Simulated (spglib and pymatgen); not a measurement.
```cif
data_CaS2Sr
_chemical_formula_sum 'Sr1 Ca1 S2'
_space_group_name_H-M_alt 'P4/mmm'
_space_group_IT_number 123
_space_group_name_Hall '-P 4 2'
_cell_length_a 4.17407
_cell_length_b 4.17407
_cell_length_c 5.90090
_cell_angle_alpha 90.000
_cell_angle_beta 90.000
_cell_angle_gamma 90.000
loop_
_atom_site_label
_atom_site_type_symbol
_atom_site_symmetry_multiplicity
_atom_site_Wyckoff_symbol
_atom_site_fract_x
_atom_site_fract_y
_atom_site_fract_z
_atom_site_occupancy
Sr1 Sr 1 a 0.00000 0.00000 0.00000 1
Ca1 Ca 1 d 0.50000 0.50000 0.50000 1
S1 S 1 b 0.00000 0.00000 0.50000 1
S2 S 1 c 0.50000 0.50000 0.00000 1
```

Question: Describe the stacking of atomic layers parallel to (100) and the surface mesh of an ideal cut.

Answer: Surface mesh 4.174 Å × 5.901 Å, angle 90.0°, area 24.63 Å². The stacking repeats (up to a lateral shift) every 4.174 Å. Layers (atoms within 0.1 Å grouped), per mesh:

```tsv
layer	height (Å)	atoms	gap to next (Å)
1	0.00	Ca S	2.09
2	2.09	S Sr	2.09
```

Coordinates from mp-1218330 of the Materials Project (computed, not measured). Analysis: spglib and pymatgen, 0.01 Å.
